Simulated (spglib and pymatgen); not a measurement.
Simulated powder pattern, Cu Kα, λ = 1.54184 Å (kinematic, ideal powder, no thermal factors, no anomalous dispersion; the 14 strongest lines at most, above 1 %, up to 2θ = 90°):

| 2θ (°) | I/Imax (%) |
|---|---|
| 6.87 | 1.8 |
| 13.76 | 29 |
| 35.99 | 19 |
| 36.69 | 5.9 |
| 41.88 | 100 |
| 42.13 | 18 |
| 46.03 | 3.8 |
| 56.58 | 16 |
| 62.78 | 1.6 |
| 64.71 | 18 |
| 76.33 | 1.8 |
| 76.83 | 13 |
| 80.11 | 12 |
| 80.28 | 14 |

Q: Pick the candidate that matches the pattern.
A. AlVCrC, P-3m1 (No. 164), a = b = 2.8811 Å, c = 12.8704 Å, α = β = 90.00°, γ = 120.00°
B. VCrGeC, P-3m1 (No. 164), a = b = 2.9662 Å, c = 12.1584 Å, α = β = 90.00°, γ = 120.00°
C. AlCr4GaC2, P-6m2 (No. 187), a = b = 2.8547 Å, c = 12.6141 Å, α = β = 90.00°, γ = 120.00°

A: A, AlVCrC, P-3m1 (No. 164), a = b = 2.8811 Å, c = 12.8704 Å, α = β = 90.00°, γ = 120.00°

Other candidates: VCrGeC, DFT-relaxed, Materials Project mp-1216420; AlCr4GaC2, DFT-relaxed, Materials Project mp-1228967.

Coordinates from mp-1228847 of the Materials Project (computed, not measured). By spglib and pymatgen, symprec 0.01 Å.
